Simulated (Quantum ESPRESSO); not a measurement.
Quadrupole interaction in K$_{2}$LiYCl$_{6}$

```
CELL_PARAMETERS angstrom
      0.00000     5.20123     5.20123
      5.20123     0.00000     5.20123
      5.20123     5.20123     0.00000
ATOMIC_POSITIONS crystal
  K  0.75000 0.75000 0.75000
  K  0.25000 0.25000 0.25000
  Li 0.50000 0.50000 0.50000
  Y  0.00000 0.00000 0.00000
  Cl 0.74701 0.25299 0.25299
  Cl 0.25299 0.74701 0.74701
  Cl 0.25299 0.74701 0.25299
  Cl 0.74701 0.25299 0.74701
  Cl 0.25299 0.25299 0.74701
  Cl 0.74701 0.74701 0.25299
```
The cell comes from the Materials Project (a computed structure). It is K2LiYCl6 in Fm-3m; whether this form has been observed was not checked. Stability against distortions was not tested. The run has no spin polarisation.

Principal values are ordered |Vxx| ≤ |Vyy| ≤ |Vzz|, η = (Vxx − Vyy)/Vzz, and C_Q = eQVzz/h is given by its size. Cores are frozen. Against all-electron runs on small test molecules, this scheme's |Vzz| missed by −3 to −9 % on Cl. Static lattice: thermal averaging is not included.

Quadrupole moments taken as inputs (sizes, barn, from the tables of PySCF and pymatgen): ³⁹K 0.0585, ⁷Li 0.0401, ³⁵Cl 0.0817.

What do the calculations give at each independent site (field gradients by a PBE PAW density (pw.x of a modified build of Quantum ESPRESSO, JTH datasets) with the all-electron reconstruction of Petrilli and co-workers, 25 Ha, k-mesh 4×4×4 through Γ)?


| site | site symmetry | Vzz (10²¹ V/m²) | η_Q | ∣C_Q∣ (MHz) |
|---|---|---|---|---|
| K (atoms 1, 2) | -43m | 0 | – | 0 (³⁹K) |
| Li (atom 3) | m-3m | 0 | – | 0 (⁷Li) |
| Y (atom 4) | m-3m | 0 | – | – |
| Cl (atoms 5, 6, 7, 8, 9, 10) | 4mm | 4.14 | 0.00 | 8.18 (³⁵Cl) |
